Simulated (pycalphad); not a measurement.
Source of the numbers: pycalphad with the COST 507 light-alloy database (1999); pressure 1 atm. The database dates from 1999; later assessments differ in places, in temperatures and in the compounds included. Kinetics are ignored, which matters at the lower temperatures.

Molar enthalpy of Al-93.4Mn (at.%) in equilibrium (SER reference):

```csv
T (°C),H (kJ/mol),phases
1927,90.05,liquid
1847,86.30,liquid
1767,82.55,liquid
1687,78.79,liquid
1607,75.04,liquid
1527,71.28,liquid
1447,67.53,liquid
1367,63.77,liquid
1327,61.90,liquid
1287,60.02,liquid
1247,44.63,bcc
1207,42.83,bcc
1127,39.29,bcc
1047,30.35,β-Mn
967,27.21,β-Mn
887,24.14,β-Mn
807,21.15,β-Mn
727,18.22,β-Mn
647,15.36,β-Mn
567,12.57,β-Mn
487,8.97,α-Mn + β-Mn
407,5.77,α-Mn
327,3.19,α-Mn
247,0.71,α-Mn
```

Cooling from 1287 °C to 1247 °C, across the freezing range, releases 15.4 kJ/mol, or 290 J/g. The slope is 47 J/(mol K) in the liquid and 45 J/(mol K) just below the solidus, where it includes any heat of precipitation. Liquidus 1287 °C, solidus 1281 °C. Changes were sought between steps of 40 K, so a narrower field can be missed.
